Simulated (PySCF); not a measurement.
Gas-phase reaction: 4 SiHCl + 2 H₃SiOH = 4 SiH₃ + Si₂O₂ + 2 Cl₂

Method: PySCF energies (xtb for GFN2) plus ideal-gas RRHO corrections (1 bar). † marks an energy on the PBE0/def2-TZVP geometry and frequencies; other levels use their own. MP2 freezes the core. Open shells (unrestricted): SiH₃ (multiplicity 2); the rest are closed-shell singlets. GFN2 has no spin-polarisation term. SiHCl, H₃SiOH, Si₂O₂: computed as isolated molecules; such fragments, hydroxides, amides, oligomers or adducts are transient or little studied in the gas. MP2 isn't extrapolated to the basis-set limit; its ΔH°(298 K) is 683.0 kJ in def2-SVP and 693.2 kJ in def2-TZVPP. The harmonic model lacks anharmonicity and excited electronic states, which grow with temperature; levels with a mode under 35 cm⁻¹ are left out. Internal rotation in H₃SiOH is treated as a harmonic vibration of one conformer, which makes the entropy rough.

| level | ΔE electronic, kJ | ΔH°(298 K), kJ | ΔS°(298 K), J/K | ΔG°(600 K), kJ |
|---|---|---|---|---|
| GFN2-xTB | 779 | 761 | 75 | 715 |
| M06-2X/def2-TZVP† | 709 | 683 | 63 | 645 |
| MP2/def2-SVP† | 708 | 683 | 63 | 645 |
| MP2/def2-TZVPP† | 718 | 693 | 63 | 655 |
| PBE/def2-SVP | 680 | 655 | 71 | 612 |
| ωB97X-V/def2-TZVP† | 710 | 684 | 63 | 646 |
ΔH° is lowest at PBE/def2-SVP and highest at GFN2-xTB. No reference value is set beside these.
